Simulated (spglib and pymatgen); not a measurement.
Film: Cs2KYBr6, Fm-3m (No. 225), a = b = c = 11.9396 Å, α = β = γ = 90.00°.

Substrate: SrTiO3, Pm-3m (No. 221), a = b = c = 3.9127 Å, α = β = γ = 90.00°; face (001).

Task: Find a small coincidence cell for low-index faces of Cs2KYBr6 on SrTiO3 (001), and its misfit.

Result: Several could match; the one computed here: lattice matching after Zur and McGill, cells up to 250 Å², about 3 % in length and 1 % in angle, strain as put on the film; geometry alone, chemistry at the interface ignored.

```
film face  film meshes  substrate meshes  area (Å²)  side 1 (Å)  side 2 (Å)  angle (°)  strain 1 (%)  strain 2 (%)
---------  -----------  ----------------  ---------  ----------  ----------  ---------  ------------  ------------
(001)                2                 9      137.8       11.74       11.74       90.0          -1.7          -1.7
(110)             none                 –          –           –           –          –             –             –
(111)             none                 –          –           –           –          –             –             –
(211)             none                 –          –           –           –          –             –             –
```

SrTiO3: The structure is the DFT-relaxed one (GGA, GGA+U or r2SCAN) of Materials Project entry mp-5229.

Structure: Materials Project mp-1112842, relaxed with DFT. Worked out with spglib and pymatgen to 0.01 Å.
